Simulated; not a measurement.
CH6OSSiZn, singlet, at a GFN2-xTB geometry (such geometries of metal compounds can be far from the true shape), with bond 6-3 at 1.4 times its length; CASSCF(4,6)/STO-3G.

The input:
Input for the program:
```yaml
crystal:
  periodic: [false, false, false]
  atoms:
    - {symbol: Zn, position_ang: [-0.03138586, 0.35448263, -0.68668081]}
    - {symbol: S, position_ang: [-1.98813069, 1.21717128, -0.07710075]}
    - {symbol: C, position_ang: [-2.10211957, 0.26599316, 1.47766661]}
    - {symbol: H, position_ang: [-2.35175104, -0.76927545, 1.26316693]}
    - {symbol: H, position_ang: [-2.90714431, 0.72956054, 2.04003032]}
    - {symbol: H, position_ang: [-0.80196809, 0.36307073, 2.26219486]}
    - {symbol: O, position_ang: [1.11056119, -0.66739728, 0.17923058]}
    - {symbol: Si, position_ang: [2.45992089, -1.52610842, 0.35292251]}
    - {symbol: H, position_ang: [2.43227638, -2.66416996, -0.57314231]}
    - {symbol: H, position_ang: [2.41811586, -1.95550210, 1.75289990]}
    - {symbol: H, position_ang: [3.62294521, -0.67642988, 0.07227777]}
basis:
  gaussian:
    orbitals: STO-3G
hamiltonian:
  xc: hf
magnetization: {spin_polarized: false}
correlation: {active_space: {window: {electrons: 4, orbitals: 6}}}
```

Output, abridged:

```
Functional definition: HF
581 factors; integrals over basis functions are off by at most 2.5e-4 eV
mean field evaluation 1: about -68436.3406 eV, gradient 3.0e2 eV
mean field evaluation 2: about -68436.7555 eV, gradient 3.0e2 eV
mean field evaluation 4: about -68367.6694 eV, gradient 4.0e2 eV
mean field evaluation 8: about -68982.2598 eV, gradient 1.4e2 eV
mean field evaluation 16: about -69409.9993 eV, gradient 1.9e0 eV
mean field evaluation 32: about -69409.6755 eV, gradient 5.6e0 eV
mean field evaluation 64: about -69203.9723 eV, gradient 2.5e2 eV
mean field evaluation 96: about -69352.3468 eV, gradient 7.9e1 eV
mean field evaluation 128: about -69409.1861 eV, gradient 8.4e-1 eV
mean field -69410.51936553 eV, -2550.7895385433 hartree, gradient 9.4e-6 eV, S^2 0.000000; 8 other end points of the search recorded, 0 dependent functions left out
reference -69410.51936553 eV, -2550.7895385433 hartree; 40, 40 occupied and 12, 12 virtual orbitals, 581 factors
state -69413.32107022 eV, -2550.8924992918 hartree
Total energy: -69413.32107022 eV, -2550.8924992918 hartree
```
